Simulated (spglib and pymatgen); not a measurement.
Input:

```cif
data_Au6Bi8Nd6
_chemical_formula_sum 'Nd6 Bi8 Au6'
_space_group_name_H-M_alt 'P 1'
_space_group_IT_number 1
_cell_length_a 8.90112
_cell_length_b 8.90112
_cell_length_c 8.90112
_cell_angle_alpha 109.471
_cell_angle_beta 109.471
_cell_angle_gamma 109.471
loop_
_space_group_symop_operation_xyz
  'x, y, z'
loop_
_atom_site_label
_atom_site_type_symbol
_atom_site_fract_x
_atom_site_fract_y
_atom_site_fract_z
_atom_site_occupancy
Nd1 Nd 0.87500 0.25000 0.12500 1
Nd2 Nd 0.75000 0.37500 0.62500 1
Nd3 Nd 0.62500 0.75000 0.37500 1
Nd4 Nd 0.25000 0.12500 0.87500 1
Nd5 Nd 0.12500 0.87500 0.25000 1
Nd6 Nd 0.37500 0.62500 0.75000 1
Bi1 Bi 0.67634 0.50000 0.00000 1
Bi2 Bi 0.50000 0.00000 0.17634 1
Bi3 Bi 0.00000 0.67634 0.50000 1
Bi4 Bi 0.32366 0.32366 0.32366 1
Bi5 Bi 0.82366 0.82366 0.82366 1
Bi6 Bi 0.00000 0.17634 0.50000 1
Bi7 Bi 0.50000 0.00000 0.67634 1
Bi8 Bi 0.17634 0.50000 0.00000 1
Au1 Au 0.37500 0.25000 0.62500 1
Au2 Au 0.75000 0.87500 0.12500 1
Au3 Au 0.12500 0.75000 0.87500 1
Au4 Au 0.25000 0.62500 0.37500 1
Au5 Au 0.62500 0.37500 0.25000 1
Au6 Au 0.87500 0.12500 0.75000 1
```

Q: Determine the space group and list the independent atoms.

A: Cubic, point group -43m, Pearson symbol cI40; the primitive cell holds 20 atoms. Sites, in one of the equivalent choices of origin:

Space group I-43d (No. 220); a = b = c = 10.2781 Å, α = β = γ = 90.00°

```csv
atom,site,symmetry,x,y,z
Nd,12b,-4..,0.1250,0.5000,0.2500
Bi,16c,.3.,0.1618,0.1618,0.1618
Au,12a,-4..,0.0000,0.2500,0.3750
```

Coordinates from mp-1105400 of the Materials Project (computed, not measured). Analysis: spglib and pymatgen, 0.01 Å.
